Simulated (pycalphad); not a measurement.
Effect of Ti content in W-Ti

All values are pycalphad results on the COST 507 light-alloy database (1999) (1 atm), not direct measurements. No gas phase is included, though pure Ti would boil below 3612 K. The database dates from 1999; later assessments differ in places, in temperatures and in the compounds included. Amounts are mole fractions of atoms. Diffusion is slow at the low end, where real alloys seldom reach equilibrium.

```
alloy             liquidus (K)  first solid  solidus (K)  phases at 1600 K
----------------  ------------  -----------  -----------  ----------------
W-5.55Ti (at.%)           3612       BCC_A2         3389       BCC_A2 1.00
W-11.1Ti (at.%)           3539       BCC_A2         3087       BCC_A2 1.00
W-16.65Ti (at.%)          3474       BCC_A2         2828       BCC_A2 1.00
W-22.2Ti (at.%)           3415       BCC_A2         2645       BCC_A2 1.00
W-44.4Ti (at.%)           3203       BCC_A2         2346       BCC_A2 1.00
W-88.8Ti (at.%)            ___       BCC_A2          ___       BCC_A2 1.00
```

Problem. Some entries are withheld; supply them.

Solution. 
- W-88.8Ti (at.%), liquidus (K): 2387
- W-88.8Ti (at.%), solidus (K): 2080

BCC_A2 is bcc.
